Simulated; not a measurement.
System: WSi2N4/WSi2N4 (MoSi2N4 type multilayer).

The cell holds 14 atoms: 2 W, 8 N and 4 Si. Cell: a = 2.885 Å, b = 2.885 Å, c = 56.300 Å, α = 90.0°, β = 90.0°, γ = 120.0°. It derives from N4Si2W1. Regions: layer 1 (WSi2N4), 7 atoms (1 W, 4 N and 2 Si); layer 2 (WSi2N4), 7 atoms (1 W, 4 N and 2 Si). Vacuum lies along c.

```xyz
14
Lattice="2.8846 0.0000 0.0000 -1.4423 2.4981 0.0000 0.0000 0.0000 56.3000" Properties=species:S:1:pos:R:3
W     0.0000    0.0000   23.3471
N     0.0000    1.6654   24.5880
N     0.0000    1.6654   22.1050
Si    0.0000    1.6654   26.3214
Si    0.0000    1.6654   20.3699
N     1.4423    0.8327   26.8170
N     1.4423    0.8327   19.8628
W     0.0000    0.0000   32.9529
N     1.4423    0.8327   34.1950
N     1.4423    0.8327   31.7120
Si    1.4423    0.8327   35.9301
Si    1.4423    0.8327   29.9786
N     0.0000    1.6654   36.4372
N     0.0000    1.6654   29.4830
```

The structure was relaxed with PBEsol-D3(BJ). In the band run's own cell and settings the largest force is 0.09 eV/Å. The runs that relaxed it are not among those shown. Spin-orbit coupling is left out unless a run names it.

Gaps computed with an electronic-structure code without a self-energy: PBEsol 1.99 eV, PBEsol+SOC 1.97 eV and HSE06 2.58 eV.

**Question.** What gap should G0W0 on PBEsol give (9×9×1 mesh, 482 empty bands, screening to 65 eV, PAW set soft_1 files)?

About 2.79 eV: on its mesh the run moves the gap from 1.99 eV by +0.81 eV. Among the scalar-relativistic levels given, HSE06 is nearest (−0.21 eV). Bands and cutoff are finite, so the gap is not at the basis limit. The miss can reach some tenths of an eV and take either sign; the mesh is an error of its own. The mesh in the plane is coarse for a sheet; gap and any exciton binding can still move on denser ones. The many-body steps are scalar-relativistic: spin-orbit coupling is not in them.

Wall times in the study that this comes from, which may hold more runs than are used here (Si2WN4, 14 atoms, k-mesh 9×9×1, cutoff 420 eV), all on 1 × NVIDIA H100 80GB HBM3 (shared by up to 6 runs) with 2 threads of AMD EPYC 7R13 (Zen 3), shared host:

| run | level | empty bands | screening cutoff | frequencies | wall time |
| --- | --- | --- | --- | --- | --- |
| SCF and bands | PBEsol | – | – | – | 9.9 s |
| G0W0 | PBEsol | 482 | 65 eV | contour deformation | 2.2 min |
| SCF and bands | HSE06 | – | – | – | 90 s |
| SCF and bands | PBEsol, spin-orbit | – | – | – | 13 s |

[Paths, hosts, dates, memory and timing lines, banners, echoed tables and standing remarks are left out of the program output.]

[Logs are printed without paths, hosts, clocks, repeated set-up lines and the standing remarks that a program may print on its own settings, such as how far it seeks lower states.]

[Runs of the session that timed out or met a known fault of the program may be left out.]

[Cells called generated may have been cut or substituted from an entry of the Crystallography Open Database or the Materials Project.]

[Hosts, paths, dates, database ids (printed as entryN), source tags and the programs' standing remarks are cut or masked in the printed files.]
